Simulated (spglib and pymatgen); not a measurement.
Simulated powder pattern, Cu Kα, λ = 1.54184 Å (kinematic, ideal powder, no thermal factors, no anomalous dispersion; the 14 strongest lines at most, above 1 %, up to 2θ = 90°):

```tsv
2θ (°)	I/Imax (%)
34.45	7.9
38.67	20
42.53	24
45.24	100
49.51	20
51.95	30
52.74	15
58.82	6.7
72.63	3.9
75.24	5.2
77.82	19
79.74	12
82.92	7.2
84.82	7.8
```

**Question.** Which structure gives this pattern?
A. Sm(CoB)4, P4₂/n, origin choice 1 (No. 86), a = b = 6.9748 Å, c = 3.7722 Å, α = β = γ = 90.00°
B. V3(Co10B3)2, Fm-3m (No. 225), a = b = c = 10.4142 Å, α = β = γ = 90.00°
C. YVB4, Pbam (No. 55), a = 6.0090 Å, b = 11.6396 Å, c = 3.4530 Å, α = β = γ = 90.00°

**Answer.** B, V3(Co10B3)2, Fm-3m (No. 225), a = b = c = 10.4142 Å, α = β = γ = 90.00°

Other candidates: Sm(CoB)4, DFT-relaxed, Materials Project mp-1105839; YVB4, DFT-relaxed, Materials Project mp-1191641.

The structure is the DFT-relaxed one (GGA, GGA+U or r2SCAN) of Materials Project entry mp-1193521. By spglib and pymatgen, symprec 0.01 Å.
